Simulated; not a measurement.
The Mg1–I3 bond of FIMg (SMILES [F][Mg][I]) is stretched (multiplicity 1, the rest rigid).
Geometry at rest (charge 0, multiplicity 1):
```xyz
3

Mg     0.000     0.000    -1.601
F      0.000     0.000    -3.351
I      0.000     0.000     0.932
```

Frozen-core correlation. Filled d and f shells under p-block atoms count as core.

The values were computed with Gaussian orbitals.  In def2 rows elements past Kr take small-core potentials, without spin–orbit coupling.

FIC-MRCISD+Q on CASSCF(6,4)/def2-TZVPPD, total energies (hartree):

```tsv
R (Å)	CASSCF	MRCISD	weight c² of the reference
2.532	-595.911288	-596.301930	0.90355
4.431	-595.811243	-596.193178	0.90552
8.103	-595.798006	-596.175620	0.90792
```

Task: Add the Davidson correction (E_MRCISD − E_CASSCF)(1 − c²)/c² and give the energies above the first point at the three levels.

Result: 
Corrections (hartree): -0.041698, -0.039849, -0.038297. Above the first point (kcal/mol):
- R = 4.431 Å: CASSCF 62.8, MRCISD 68.2, with the correction 69.4
- R = 8.103 Å: CASSCF 71.1, MRCISD 79.3, with the correction 81.4

Doubts at one or more of the structures used: active orbitals that take no part (FIC-MRCISD+Q on CASSCF(6,4)/def2-TZVPPD).
